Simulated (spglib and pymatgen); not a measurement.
```cif
data_Eu2K2Mo4O16
_chemical_formula_sum 'K2 Eu2 Mo4 O16'
_space_group_name_H-M_alt 'P-1'
_space_group_IT_number 2
_space_group_name_Hall '-P 1'
_cell_length_a 5.42273
_cell_length_b 7.08093
_cell_length_c 10.86797
_cell_angle_alpha 75.599
_cell_angle_beta 76.518
_cell_angle_gamma 67.585
loop_
_atom_site_label
_atom_site_type_symbol
_atom_site_symmetry_multiplicity
_atom_site_Wyckoff_symbol
_atom_site_fract_x
_atom_site_fract_y
_atom_site_fract_z
_atom_site_occupancy
K1 K 2 i 0.11820 0.19520 0.55580 1
Eu1 Eu 2 i 0.12040 0.68690 0.06370 1
Mo1 Mo 2 i 0.63590 0.43720 0.28520 1
Mo2 Mo 2 i 0.38660 0.06940 0.17140 1
O1 O 2 i 0.20780 0.01350 0.06770 1
O2 O 2 i 0.45810 0.31030 0.09010 1
O3 O 2 i 0.88080 0.43790 0.13130 1
O4 O 2 i 0.30370 0.14220 0.80420 1
O5 O 2 i 0.59000 0.19450 0.34830 1
O6 O 2 i 0.24980 0.50390 0.59530 1
O7 O 2 i 0.30610 0.62490 0.25530 1
O8 O 2 i 0.17180 0.08630 0.31960 1
```

**Question.** Do the factor-group analysis of the Γ-point phonons.

**Answer.** Point group -1, 24 atoms in the primitive cell, 72 modes. Γ = 36Ag + 36Au. Acoustic: 3Au. IR active: 33Au. Raman active: 36Ag. Silent: none. (Labels as in phonopy's character tables, standard setting.)

The structure is the DFT-relaxed one (GGA, GGA+U or r2SCAN) of Materials Project entry mp-556949. Worked out with spglib and pymatgen to 0.01 Å.
